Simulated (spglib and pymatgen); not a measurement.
**FeCu2SnSe4 in I-42m**

```cif
data_Cu4Fe2Se8Sn2
_chemical_formula_sum 'Fe2 Cu4 Sn2 Se8'
_space_group_name_H-M_alt 'I-42m'
_space_group_IT_number 121
_space_group_name_Hall 'I -4 2'
_cell_length_a 5.76787
_cell_length_b 5.76787
_cell_length_c 11.32927
_cell_angle_alpha 90.000
_cell_angle_beta 90.000
_cell_angle_gamma 90.000
loop_
_atom_site_label
_atom_site_type_symbol
_atom_site_symmetry_multiplicity
_atom_site_Wyckoff_symbol
_atom_site_fract_x
_atom_site_fract_y
_atom_site_fract_z
_atom_site_occupancy
Fe1 Fe 2 a 0.00000 0.00000 0.00000 1
Cu1 Cu 4 d 0.00000 0.50000 0.25000 1
Sn1 Sn 2 b 0.00000 0.00000 0.50000 1
Se1 Se 8 i 0.26979 0.26979 0.36620 1
```

Problem. How many optical modes are there at Γ, of which symmetry, and which show in IR and Raman spectra?

Solution. Point group -42m, 8 atoms in the primitive cell, 24 modes. Γ = 2A1 + A2 + 2B1 + 5B2 + 7E. Acoustic: B2 + E. IR active: 4B2 + 6E. Raman active: 2A1 + 2B1 + 4B2 + 6E. Silent: A2. (Labels as in phonopy's character tables, standard setting.)

Structure: Materials Project mp-22612, relaxed with DFT. Analysis: spglib and pymatgen, 0.01 Å.
